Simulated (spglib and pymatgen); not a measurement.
Simulated powder pattern, Cu Kα, λ = 1.54184 Å (kinematic, ideal powder, no thermal factors, no anomalous dispersion; the 14 strongest lines at most, above 1 %, up to 2θ = 90°):

```
2θ (°)  I/Imax (%)
------  ----------
25.63          100
35.24           31
37.86          9.4
43.45           21
46.28           11
52.68           15
57.66           31
61.27           13
61.49          5.6
66.68           10
68.37           13
74.52          4.6
86.57          6.2
86.77          4.8
```

Which structure gives this pattern?
A. Ni3Ge, Pm-3m (No. 221), a = b = c = 3.5303 Å, α = β = γ = 90.00°
B. AlNi, Pm-3m (No. 221), a = b = c = 2.8597 Å, α = β = γ = 90.00°
C. KF, Fm-3m (No. 225), a = b = c = 5.3088 Å, α = β = γ = 90.00°
D. NiF3, R-3, hexagonal axes (No. 148), a = b = 4.7532 Å, c = 12.9653 Å, α = β = 90.00°, γ = 120.00°

D, NiF3, R-3, hexagonal axes (No. 148), a = b = 4.7532 Å, c = 12.9653 Å, α = β = 90.00°, γ = 120.00°

Other candidates: KF, DFT-relaxed, Materials Project mp-463; AlNi, DFT-relaxed, Materials Project mp-1487; Ni3Ge, DFT-relaxed, Materials Project mp-21008.

Structure: Materials Project mp-614777, relaxed with DFT. Worked out with spglib and pymatgen to 0.01 Å.
